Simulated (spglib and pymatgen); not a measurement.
# NaDyO$_{2}$: a form to analyse

Space group I4₁/amd, origin choice 1 (No. 141); a = b = 4.5848 Å, c = 10.2515 Å, α = β = γ = 90.00°

```
atom  site  symmetry       x       y       z
----  ----  --------  ------  ------  ------
Na      4a      -4m2  0.0000  0.0000  0.0000
Dy      4b      -4m2  0.0000  0.0000  0.5000
O       8e      2mm.  0.0000  0.0000  0.2777
```

Task: Treat the ions as point charges Na +1, Dy +3, O -2: what are the Madelung potentials and the lattice sum per formula unit?

Result: Ewald energy -94.74 eV per NaDyO2 (-9141 kJ/mol). Potentials: Na (4a) -12.90 V, Dy (4b) -29.81 V, O (8e) 21.79 V (zero of potential: the cell average). This is the point-charge term alone, without repulsion, polarisation or covalency.

The structure is the DFT-relaxed one (GGA, GGA+U or r2SCAN) of Materials Project entry mp-755883. (spglib and pymatgen; tolerance 0.01 Å.)
